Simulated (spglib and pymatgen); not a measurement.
A powder of Sr$_{3}$Fe$_{2}$Br$_{2}$O$_{5}$ is tetragonal.

Simulated powder pattern, Ag Kα, λ = 0.560885 Å (kinematic, ideal powder, no thermal factors, no anomalous dispersion; the 18 strongest lines at most, above 1 %, up to 2θ = 30°):

```
2θ (°)  I/Imax (%)
------  ----------
2.41            14
4.81           7.4
11.35           59
11.64          100
13.47           19
15.51           11
16.08           37
16.90          6.7
17.64          6.9
19.90           46
20.40           10
22.42          7.5
22.47          6.7
22.82           13
23.41          9.5
23.95          6.0
25.55           12
25.69           10
```

Q: Assign Miller indices and find the cell.

A: Centring I, a = b = 4.010 Å, c = 26.722 Å, α = β = γ = 90.00°. Lines: 2.41° (002), 4.81° (004), 11.35° (110), 11.64° (107), 13.47° (116), 15.51° (1 0 11), 16.08° (200), 16.90° (0 0 14), 17.64° (1 0 13), 19.90° (217), 20.40° (1 1 14), 22.42° (2 1 11), 22.47° (1 1 16), 22.82° (220), 23.41° (2 0 14), 23.95° (2 1 13), 25.55° (310), 25.69° (307). The structure behind the pattern has space group I4/mmm (No. 139); the lines alone need not fix it.

Structure: Materials Project mp-23105, relaxed with DFT. (spglib and pymatgen; tolerance 0.01 Å.)
